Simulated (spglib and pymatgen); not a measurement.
## K₂MnV₂O₇: one structure

The cell below is in an arbitrary setting: basis, origin, orientation and order of atoms are not standard.

```
CELL_PARAMETERS angstrom
     -8.76127    -8.76127     0.00000
      8.76127     8.76127     5.67586
      0.00000     8.76127     0.00000
ATOMIC_POSITIONS crystal
  K  0.05555 0.07791 0.73932
  K  0.57595 0.09831 0.06512
  K  0.72975 0.07791 0.73932
  K  0.25015 0.09831 0.41352
  Mn 0.40285 0.58811 0.23932
  Mn 0.90285 0.58811 0.23932
  O  0.13815 0.41131 0.33602
  O  0.80775 0.34851 0.73932
  O  0.76425 0.76491 0.51182
  O  0.78695 0.82771 0.02832
  O  0.06425 0.74951 0.73932
  O  0.91065 0.41131 0.33602
  O  0.31395 0.41131 0.14262
  O  0.24145 0.42671 0.73932
  O  0.51875 0.34851 0.73932
  O  0.16755 0.76491 0.51182
  O  0.49795 0.82771 0.45032
  O  0.99175 0.76491 0.96682
  O  0.54145 0.41131 0.14262
  O  0.39505 0.76491 0.96682
  V  0.09965 0.64491 0.73932
  V  0.48605 0.53131 0.01932
  V  0.81965 0.64491 0.73932
  V  0.20605 0.53131 0.45932
```

**Question.** Determine the space group and list the independent atoms.

**Answer.** Tetragonal, point group -42m, Pearson symbol tP24; the primitive cell holds 24 atoms. Sites, in one of the equivalent choices of origin:

Space group P-42₁m (No. 113); a = 8.7613 Å, b = 8.7613 Å, c = 5.6759 Å, α = 90.00°, β = 90.00°, γ = 90.00°

```tsv
atom	site	symmetry	x	y	z
K	4e	..m	0.3371	0.1629	0.5102
Mn	2a	-4..	0.0000	0.0000	0.0000
V	4e	..m	0.6400	0.1400	0.0568
O	2c	2.mm	0.5000	0.0000	0.1614
O	4e	..m	0.1445	0.3555	0.2396
O	8f	1	0.5879	0.3154	0.1768
```

Structure: Materials Project mp-18251, relaxed with DFT. By spglib and pymatgen, symprec 0.01 Å.
